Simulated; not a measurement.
BN (wurtzite, the less common polytype), cut as (10-10) film, 7 layers, bare. Cell contents B14N14; atoms relaxed. k-points: Γ-centred 10×6×1 mesh; occupations: Fermi-Dirac, 0.020 eV; spin polarisation not allowed. Scalar-relativistic, no spin-orbit coupling.

 The relaxation kept the symmetry of its start, so a lower minimum of less symmetry isn't excluded. The in-plane lattice is held at the bulk value. The smallest surface cell admits no reconstruction.

Question: What electronic structure (gap or metallic character, levels against vacuum) and energy does PBE give?

Answer: 
| Item | Value |
|---|---|
| electronic character | not metallic |
| Kohn-Sham band gap | 3.84 eV |
| character of the gap on the mesh and a band path of the cell's zone | indirect |
| k-point of the valence-band top (reciprocal lattice units) | (0.000, 0.000, 0.000) |
| k-point of the conduction-band bottom (reciprocal lattice units) | (0.500, 0.500, 0.000) |
| depth of the highest filled level under the vacuum level | 6.44 eV |
| depth of the lowest empty level under the vacuum level | 2.60 eV |
| weight of the highest filled level on the outer atoms | 0.05 |
| weight of the lowest empty level on the outer atoms | 0.73 |
| hole mass of the top band at the zone centre | 1.3 mₑ along the second reciprocal vector; not resolved along the other |
| excess energy per atom over the reference cells B4N4 | 0.093 eV/atom |
| excess energy per area of one face | 1.94 J/m² |
| change of bonding against the cut | none |
| number of neighbours within 1.868 Å | 3 for 4 atoms, 4 for 24 atoms |
| mean B-N distance (least to greatest) | 1.563 Å (1.393 to 1.696) |
